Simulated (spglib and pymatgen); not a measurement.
Ti(SeO3)2: monoclinic, a = 4.7643 Å, b = 8.3411 Å, c = 6.7997 Å, α = 90.00°, β = 110.73°, γ = 90.00°.

Q: Compute d for (311) and (-1 1 2) and their interplanar angle.

A: d(311) = 1.328 Å, d(-1 1 2) = 2.966 Å, angle between normals 95.6°; both lie in the zone [1 -7 4].

Q: Give the spacings of the planes (-2 2 3) and (213) and the angle between them.

A: d(-2 2 3) = 1.737 Å, d(213) = 1.304 Å, angle between normals 83.5°; both lie in the zone [1 4 -2].

Q: Give the spacings of the planes (1 1 -1) and (-2 3 -1) and the angle between them.

A: d(1 1 -1) = 3.938 Å, d(-2 3 -1) = 1.570 Å, angle between normals 97.2°; both lie in the zone [235].

Coordinates from mp-29260 of the Materials Project (computed, not measured). (spglib and pymatgen; tolerance 0.01 Å.)
